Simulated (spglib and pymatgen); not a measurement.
## LuGaO3 structure problem

An unreduced description of a crystal follows.

```yaml
crystal:
  lattice:
    - [-4.00719, -7.41980, 12.93728]
    - [-0.28519, -2.86404, -9.81017]
    - [-1.69536, -12.78836, -1.54451]
  atoms:
    - { symbol: Ga, position: [0.19997, 0.61514, 0.13240] }
    - { symbol: Ga, position: [0.03391, 0.78302, 0.79846] }
    - { symbol: Ga, position: [0.03391, 0.44908, 0.79846] }
    - { symbol: Ga, position: [0.20179, 0.28483, 0.13058] }
    - { symbol: Ga, position: [0.03573, 0.11877, 0.79664] }
    - { symbol: Ga, position: [0.20179, 0.95089, 0.13058] }
    - { symbol: Lu, position: [0.10097, 0.18341, 0.46452] }
    - { symbol: Lu, position: [0.64200, 0.39110, 0.46452] }
    - { symbol: Lu, position: [0.10097, 0.51674, 0.46452] }
    - { symbol: Lu, position: [0.60097, 0.68341, 0.46452] }
    - { symbol: Lu, position: [0.60097, 0.01674, 0.46452] }
    - { symbol: Lu, position: [0.14200, 0.89110, 0.46452] }
    - { symbol: O, position: [0.42190, 0.86580, 0.07494] }
    - { symbol: O, position: [0.84346, 0.59256, 0.46452] }
    - { symbol: O, position: [0.88817, 0.97061, 0.46452] }
    - { symbol: O, position: [0.34346, 0.09256, 0.46452] }
    - { symbol: O, position: [0.33753, 0.39184, 0.15931] }
    - { symbol: O, position: [0.38817, 0.80394, 0.46452] }
    - { symbol: O, position: [0.22711, 0.97622, 0.76973] }
    - { symbol: O, position: [0.84332, 0.59243, 0.82592] }
    - { symbol: O, position: [0.38817, 0.47061, 0.46452] }
    - { symbol: O, position: [0.33753, 0.08663, 0.15931] }
    - { symbol: O, position: [0.06612, 0.17662, 0.10312] }
    - { symbol: O, position: [0.22711, 0.67101, 0.76973] }
    - { symbol: O, position: [0.06612, 0.81522, 0.10312] }
    - { symbol: O, position: [0.14274, 0.19705, 0.85410] }
    - { symbol: O, position: [0.88817, 0.30394, 0.46452] }
    - { symbol: O, position: [0.98192, 0.36963, 0.18732] }
    - { symbol: O, position: [0.84332, 0.23103, 0.82592] }
    - { symbol: O, position: [0.92752, 0.03802, 0.74172] }
```

Task: Reduce this cell to its standard setting and name the space group.

Result: Hexagonal, point group 6mm, Pearson symbol hP30; the primitive cell holds 30 atoms. Sites, in one of the equivalent choices of origin:

Space group P6₃cm (No. 185); a = 5.903 Å, b = 5.903 Å, c = 11.574 Å, α = 90.00°, β = 90.00°, γ = 120.00°

```csv
atom,site,symmetry,x,y,z
Lu,4b,3..,0.3333,0.6667,0.2320
Lu,2a,3.m,0.0000,0.0000,0.2730
Ga,6c,..m,0.3339,0.3339,0.4988
O,6c,..m,0.3052,0.3052,0.6633
O,6c,..m,0.3614,0.3614,0.3357
O,4b,3..,0.3333,0.6667,0.0192
O,2a,3.m,0.0000,0.0000,0.4745
```

Structure: Materials Project mp-768505, relaxed with DFT. Worked out with spglib and pymatgen to 0.01 Å.
